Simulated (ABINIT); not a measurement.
ABINIT run on ZrC (I4mm, 2 atoms in the cell): self-consistent single point.

Method of the run: PBE, PAW (JTH v2.0 PBE PAW) (plane waves; ABINIT 10.0.3).

```xyz
2
Lattice="0.0000 2.3571 2.3571 2.3571 0.0000 2.3571 2.3571 2.3571 0.0000" Properties=species:S:1:pos:R:3 pbc="T T T"
Zr     0.0000     0.0000     0.0500
C      2.3571     2.3571     2.3571
```

Reference input (self-consistent single point, DFT, PBE, plane waves, PAW (JTH v2.0 PBE PAW)): pseudos = [Zr.GGA_PBE-JTH.xml, C.GGA_PBE-JTH.xml]; ecut = 21 Ha; pawecutdg = 42 Ha; occopt = 3; tsmear = 0.00367493 Ha; ngkpt = 6 6 6; nshiftk = 1; shiftk = 0 0 0; potentials = JTH v2.0 PBE PAW; nband = 13; kptopt = 1; nstep = 50. This run's input differs from it in these lines:

```diff
@@ -22,5 +22,6 @@
 kptopt 1
-ngkpt 6 6 6
+ngkpt 10 10 10
 nshiftk 1
-shiftk 0 0 0
+shiftk 0.5 0.5 0.5
+chksymbreak 0
 nstep 50
```

The program printed (abridged):

```
--- !BeginCycle
solver: {iscf: 17, nstep: 50, nline: 4, wfoptalg: 10, }
tolerances: {tolvrs: 1.00E-12, }
...

     iter   Etot(hartree)      deltaE(h)  residm     nres2
 ETOT  1  -53.351378130400    -5.335E+01 4.479E-01 4.422E+01
 ETOT  2  -53.355669536856    -4.291E-03 3.597E-02 1.951E+01
 ETOT  3  -53.320444014022     3.523E-02 8.718E-03 8.579E-01
 ETOT  4  -53.320701554774    -2.575E-04 5.334E-02 3.698E-02
 ETOT  5  -53.320634948371     6.661E-05 2.945E-03 1.594E-03
   [... 3 lines left out ...]
 ETOT  9  -53.320637287891     1.375E-10 1.326E-04 4.439E-08
 ETOT 10  -53.320637287870     2.102E-11 3.515E-04 3.948E-10
 ETOT 11  -53.320637287890    -1.938E-11 1.693E-04 6.421E-11
 ETOT 12  -53.320637287891    -1.094E-12 3.930E-04 3.685E-13
 At SCF step   12       nres2   =  3.69E-13 < tolvrs=  1.00E-12 =>converged.

 Cartesian components of stress tensor (hartree/bohr^3)
  sigma(1 1)=  3.42710978E-05  sigma(3 2)=  0.00000000E+00
  sigma(2 2)=  3.42710978E-05  sigma(3 1)=  0.00000000E+00
  sigma(3 3)=  1.31288717E-05  sigma(2 1)=  0.00000000E+00

 ----iterations are completed or convergence reached----

 reduced coordinates (array xred) for    2 atoms
       0.010606000046      0.010606000046      0.989394004336
       0.500000002191      0.500000002191      0.500000002191
 cartesian forces (eV/Angstrom) at end:
    1      0.00000000000000     0.00000000000000    -0.33930672536834
    2     -0.00000000000000    -0.00000000000000     0.33930672536834
 frms,max,avg= 1.9589883E-01 3.3930673E-01   0.000E+00  0.000E+00  1.436E-04 e/A
   [... lines left out ...]
 Fermi (or HOMO) energy (eV) =  11.52901   Average Vxc (eV)= -12.16250
   [... lines left out ...]
'-kT*entropy'       : -3.72988664673290E-04
total_energy        : -5.33206376838636E+01
total_energy_eV     : -1.45092833967559E+03
...

-Cartesian components of stress tensor (GPa)         [Pressure= -8.0095E-01 GPa]
- sigma(1 1)=  1.00829034E+00  sigma(3 2)=  0.00000000E+00
- sigma(2 2)=  1.00829034E+00  sigma(3 1)=  0.00000000E+00
- sigma(3 3)=  3.86264676E-01  sigma(2 1)=  0.00000000E+00

 Calculation completed.
```

The run converged in 12 iterations. 

The starting cell has typed, rounded lattice constants, without a prior relaxation at this level. Its lattice was rescaled by up to half a per cent. One atom was moved a little off its site on purpose.

These are the values that this program gave, and no reference: the one-centre exchange-correlation terms come from a truncated expansion.

Cost on one core of a shared machine: roughly 2 min.
